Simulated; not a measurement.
Planning a run of the program on Ge2Sb2Te5 (P-3m1). The input:

```yaml
crystal:
  lattice:
    - [4.2940644248, 0.0, 0.0]
    - [-2.1470322124, 3.7187688774, 0.0]
    - [0.0, 0.0, 17.101346]
  atoms:
    - { symbol: Ge, position: [0.33333333, 0.66666667, 0.897105] }
    - { symbol: Ge, position: [0.66666667, 0.33333333, 0.102895] }
    - { symbol: Sb, position: [0.0, 0.0, 0.679932] }
    - { symbol: Sb, position: [0.0, 0.0, 0.320068] }
    - { symbol: Te, position: [0.0, 0.0, 0.0] }
    - { symbol: Te, position: [0.66666667, 0.33333333, 0.798458] }
    - { symbol: Te, position: [0.33333333, 0.66666667, 0.201542] }
    - { symbol: Te, position: [0.33333333, 0.66666667, 0.580108] }
    - { symbol: Te, position: [0.66666667, 0.33333333, 0.419892] }
kpoints:
  mp_grid: { grid: [6, 6, 2] }
hamiltonian:
  xc: pbe
  pseudopotentials: { kind: paw, paw: { folder: soft_1 } }
scf:
  occupations: { method: fixed }
gw:
  n_empty_bands: 443
  ecut_chi: 150
  qp_bands: [v1, c1]
  qp_kpoints: []
  bse:
    transition_bands: [v17, c7]
    qp_source: scissors
    spin: singlet
    broadening: 0.15
    e_max: 9
    de: 0.1
    n_excitons: 12
    scissors: 0.101
```

```sh
dft run input.yaml --threads 2 --pin off --max-ram 92160MiB --backend cuda --events-out ev --progress --plain --runs-dir out --devices 1 --max-vram 13GiB
```

Question: How long will it take on 1 × NVIDIA H100 80GB HBM3 (shared by 6 runs) with 2 threads of AMD EPYC 7R13 (Zen 3), shared host, and how much memory?

It took 79 s; on shared hardware allow 40 s to 2.6 min. Peak host memory was 4.7 GiB. The sizes that set the cost: 5295 plane waves a state, 14 irreducible k points, 512 bands summed, 1181 plane waves in the screening, 8670 rows in the electron-hole matrix and 11 SCF cycles.

The kernel grows as the square of the matrix size, and full diagonalisation as its cube.

[Paths, hosts, dates, memory and timing lines, banners, echoed tables and standing remarks are left out of the program output.]

[Logs are printed without paths, hosts, clocks, repeated set-up lines and the standing remarks that a program may print on its own settings, such as how far it seeks lower states.]

[Runs of the session that timed out or met a known fault of the program may be left out.]

[Cells called generated may have been cut or substituted from an entry of the Crystallography Open Database or the Materials Project.]

[Hosts, paths, dates, database ids (printed as entryN), source tags and the programs' standing remarks are cut or masked in the printed files.]
